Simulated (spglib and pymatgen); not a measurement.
Simulated powder pattern, Cu Kα, λ = 1.54184 Å (kinematic, ideal powder, no thermal factors, no anomalous dispersion; the 14 strongest lines at most, above 1 %, up to 2θ = 90°):

```
2θ (°)  I/Imax (%)
------  ----------
26.20           13
29.75           13
37.75           49
37.82          100
38.25           26
38.87           19
42.30           13
42.48           13
42.82           68
43.02           33
58.55           15
75.01           16
75.16           16
75.40           16
```

Pick the candidate that matches the pattern.
(A) Gd(Co2B)6, R-3m, hexagonal axes (No. 166), a = b = 9.3528 Å, c = 7.3527 Å, α = β = 90.00°, γ = 120.00°
(B) GdGaO3, Pnma (No. 62), a = 5.6197 Å, b = 7.7033 Å, c = 5.3732 Å, α = β = γ = 90.00°
(C) Gd2(Ga3Co)3, Cmcm (No. 63), a = 12.6150 Å, b = 7.3276 Å, c = 9.4128 Å, α = β = γ = 90.00°
(D) Gd(CoB)4, P4₂/nmc, origin choice 1 (No. 137), a = b = 5.0162 Å, c = 6.9986 Å, α = β = γ = 90.00°

C, Gd2(Ga3Co)3, Cmcm (No. 63), a = 12.6150 Å, b = 7.3276 Å, c = 9.4128 Å, α = β = γ = 90.00°

Other candidates: Gd(Co2B)6, DFT-relaxed, Materials Project mp-645286; GdGaO3, DFT-relaxed, Materials Project mp-18656; Gd(CoB)4, DFT-relaxed, Materials Project mp-1181496.

Coordinates from mp-866782 of the Materials Project (computed, not measured). (spglib and pymatgen; tolerance 0.01 Å.)
